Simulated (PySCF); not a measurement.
Gas-phase reaction: TaF5 + H2O = TaOF3 + 2 H + 2 F

Computed with PySCF and rigid-rotor harmonic-oscillator thermochemistry at 1 bar. † marks an energy on the PBE0/def2-TZVP geometry and frequencies; other levels use their own. MP2 and CCSD(T) freeze the core. Open shells (unrestricted): H (multiplicity 2), F (multiplicity 2); the rest are closed-shell singlets. Spin-orbit splitting is ignored; it lowers the true energy and changes the entropy of F. Ta: scalar-relativistic def2 core potential, no spin-orbit coupling. TaOF3: computed as isolated molecules; such fragments, hydroxides, amides, oligomers or adducts are transient or little studied in the gas. MP2 isn't extrapolated to the basis-set limit. CCSD(T) isn't extrapolated to the basis-set limit. Warning, large T1 diagnostic: TaOF3 (CCSD(T)/def2-SVP†).

MP2/def2-TZVPP† gives ΔH°(298 K) = 1275 kJ.

Q: What do PBE/def2-SVP, PBE/def2-TZVP†, CCSD(T)/def2-SVP† give?

A: PBE/def2-SVP: 1301 kJ; PBE/def2-TZVP†: 1288 kJ; CCSD(T)/def2-SVP†: 1207 kJ. For scale, ΔH°(298 K) is 1275 kJ at this level, 1289 kJ at ωB97M-V/def2-TZVP†, and runs from 942 to 1539 kJ over the 18 levels computed.
